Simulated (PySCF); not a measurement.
Input for PySCF: R-B3LYP/6-311+G** on C3H8S (SMILES CCCS).

```python
from pyscf import gto, scf, dft, mp
from pyscf.data.elements import chemcore

mol = gto.M(
    atom='''
    C    -0.97638057    0.94546834    0.24793059
    C    -0.61582562   -0.53085614    0.12779588
    C     0.88167964   -0.79655997    0.01154240
    S     1.86823927   -0.38251266    1.49735475
    H    -0.57969728    1.37562747    1.16880320
    H    -2.05841963    1.08392572    0.25989321
    H    -0.57639305    1.51812937   -0.59308336
    H    -1.09558926   -0.95053807   -0.76317694
    H    -1.00939420   -1.08058112    0.98626649
    H     1.06745099   -1.86126256   -0.13497782
    H     1.30806445   -0.27418802   -0.84597003
    H     1.78626526    0.95334763    1.39654350
    ''',
    basis='6-311+g**',
    charge=0, spin=0, verbose=3, max_memory=1800)
mf = dft.RKS(mol, xc='b3lyp')
mf.conv_tol = 1e-8
mf.max_cycle = 100
mf.kernel()
if not mf.converged:
    mf = mf.newton().run(mf.mo_coeff, mf.mo_occ)
```

**Question.** Give the final energy of this run.

**Answer.** -517.3934 hartree.
